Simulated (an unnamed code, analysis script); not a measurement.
## Turning one moment of EuZnGe: two constants from two angles

Does a Heisenberg term describe EuZnGe? Work out the constants by hand from 90° and 180°, and test them at other angles.

Program: the unnamed code. Level of theory: LDA with U = 6 eV on Eu f (ortho-atomic projectors), PAW set soft_1 (files made for PBE). Results are calculated unless marked as measured.

## Step 1: Starting point

Symmetry: P6_3/mmc, No. 194, hexagonal system. Conventional cell: a = 4.280 Å, b = 4.280 Å, c = 8.662 Å, α = 90.00°, β = 90.00°, γ = 120.00°. Nearest to Eu lie 6 Zn at 3.29 Å and 6 Ge at 3.29 Å. Zn has 3 Ge at 2.47 Å and 6 Eu at 3.29 Å nearest. Nearest to Ge lie 3 Zn at 2.47 Å and 6 Eu at 3.29 Å. Farther neighbours are not listed.

The cell comes from the Materials Project, a database of computed structures, and the real compound, where it exists, may take another one.

The cell of this run holds 6 atoms, 2 of them with a starting moment; values «a cell» refer to the cell of the run in question.

## Step 2: One of the runs

input.yaml

```yaml
crystal:
  lattice:
    - [4.2801082499, 0.0, 0.0]
    - [-2.140054125, 3.7066824754, 0.0]
    - [0.0, 0.0, 8.66232078]
  atoms:
    - { symbol: Eu, position: [0.0, 0.0, 0.5], spin: 6.93, spin_axis: [0.0, 0.0, 1.0] }
    - { symbol: Eu, position: [0.0, 0.0, 0.0], spin: 6.93, spin_axis: [0.0, 0.0, -1.0] }
    - { symbol: Zn, position: [0.66666667, 0.33333333, 0.75] }
    - { symbol: Zn, position: [0.33333333, 0.66666667, 0.25] }
    - { symbol: Ge, position: [0.66666667, 0.33333333, 0.25] }
    - { symbol: Ge, position: [0.33333333, 0.66666667, 0.75] }
kpoints:
  mp_grid: { grid: [10, 10, 5] }
hamiltonian:
  xc: lda
  hubbard:
    projectors: ortho-atomic
    sites: [{ species: Eu, l: f, u_eff: 6.0 }]
  pseudopotentials: { kind: paw, paw: { folder: soft_1 }, xc_functional: pbe }
scf:
  occupations: { method: fermi_dirac, width: 0.05 }
  max_iter: 120
  convergence: { dr2_threshold: 1.0e-08 }
basis:
  ecutwfc: 420.0
magnetization:
  noncollinear: true
magnetic_configurations:
  lock: { kind: ray, floor_fraction: 0.25 }
  seed: rotate
  angular_fan:
    site: 1
    rotation_axis: [0, 1, 0]
    angles_deg: [0, 30, 60, 90, 135, 180]
checkpoint:
  read: start
```

The run is started by

```
> dft run input.yaml --threads 4 --pin off --max-ram 11264MiB --backend cpu --events-out ev --progress --plain --runs-dir out
```

Numbers of over 12 decimals in the logs are rounded to 6 here.

Log:

```text
[...]
fan1.90                  converged     -32058.8293066                    -3.741     1.93e-4       3.86e-4      0    0     2
  fan1.135                 converged     -32058.8308453                    -5.280     9.21e-5       1.84e-4      0    0     2
  fan1.180                 converged     -32058.8313145                    -5.749    8.17e-16      1.63e-15      0    0    12
  no lower state was looked for behind 7 of the runs: none is made under a magnetisation constraint held to the close
[key lines of the parts left out:]
SCF converged after 16 iterations (6 of them on 104 bands)
Magnetization: |M| = 0.0000 μB,  M = (+0.0000, +0.0000, +0.0000) μB
Free energy (F): -32058.825565 eV
Fermi energy:    10.264916 eV
```

Wall time 86 min (4 threads of Arm Neoverse N1, shared host); peak memory 6 GiB; 5.7 h of CPU time.

## Step 3: The energies

The batch turns atom 1 of the input (counted from 0, Eu) about y, from the antiferromagnetic reference. Energies are those of the cell, corrected to the locked directions.

| angle θ (°) | E (meV) | turned moment (μB) |
| --- | --- | --- |
| 0 | 0.00 | 6.928 |
| 30 | ? | 6.928 |
| 60 | -2.18 | 6.928 |
| 90 | -3.74 | 6.926 |
| 135 | -5.28 | 6.923 |
| 180 | -5.75 | 6.921 |

Wanted: E at 30°.

## Step 4: Two constants

A bilinear term goes as cos θ and a biquadratic one as cos²θ, so E(θ) = A (1 − cos θ) + B sin²θ. At 180° the sine vanishes: A = E(180°)/2 = -5.75/2 = -2.875 meV. At 90°, E = A + B, so B = -3.74 − (-2.875) = -0.865 meV.

| θ (°) | from A and B (meV) | computed (meV) |
| --- | --- | --- |
| 60 | -2.09 | -2.18 |
| 135 | -5.34 | -5.28 |

At 30°: -2.875 × 0.1340 + (-0.865) × 0.2500 = -0.6014 meV.

## Step 5: What came out

```yaml
a: -2.88 meV
b: -0.865 meV
predicted_at_30: -0.601 meV
computed_at_30: -0.67 meV
```

**Reading.** The two constants predict -0.6014 meV, and the batch gave -0.67 meV. |B| is 30 % of |A|, so a Heisenberg term alone is not enough. A < 0: the reversed state lies lower than the reference. With two magnetic atoms a cell and E = −Σ J e·e over ordered pairs, A = 2 s J_sum with s = -1 for the reference, so the couplings of one atom to all images of the other sum to 1.44 meV. Couplings of the turned atom to its own images don't enter, and spin–orbit coupling is switched off. The collinear run carried on was not the lowest order. Energies are free energies at a smearing of 0.05 eV, and with partly filled levels differences shift, at times strongly, as the smearing goes to zero.

[Logs and program files are shortened in this print: banners, set-up blocks, solver, clock and traceback lines can be left out without a mark of their own.]

[Logs are printed without paths, hosts, clocks, repeated set-up lines and the standing remarks that a program may print on its own settings, such as how far it seeks lower states.]

[Hosts, paths, dates, database ids (printed as entryN), source tags and the programs' standing remarks are cut or masked in the printed files.]
